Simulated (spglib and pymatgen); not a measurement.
Space group P6₃/mmc (No. 194); a = b = 5.861 Å, c = 14.432 Å, α = β = 90.00°, γ = 120.00°

| atom | site | symmetry | x | y | z |
|---|---|---|---|---|---|
| Ba | 4f | 3m. | 0.6667 | 0.3333 | 0.0900 |
| Ba | 2b | -6m2 | 0.0000 | 0.0000 | 0.2500 |
| Zn | 2a | -3m. | 0.0000 | 0.0000 | 0.0000 |
| Ru | 4f | 3m. | 0.3333 | 0.6667 | 0.1541 |
| O | 12k | .m. | 0.1710 | 0.3421 | 0.0843 |
| O | 6h | mm2 | 0.0317 | 0.5159 | 0.2500 |

Primitive lattice vectors (Å):
```
 5.8614   0.0000   0.0000
-2.9307   5.0761   0.0000
 0.0000   0.0000  14.4319
```

Compute the reciprocal basis b1, b2, b3 (a_i·b_j = 2π δ_ij).

rows in 1/Å:
```
1.0720  0.6189  0.0000
0.0000  1.2378  0.0000
0.0000  0.0000  0.4354
```

Zone volume 0.5777 Å⁻³.

How many irreducible k-points remain of a Γ-centred 6×6×2 mesh, with time reversal?

14 of 72.

Coordinates from mp-17137 of the Materials Project (computed, not measured). Analysis: spglib and pymatgen, 0.01 Å.
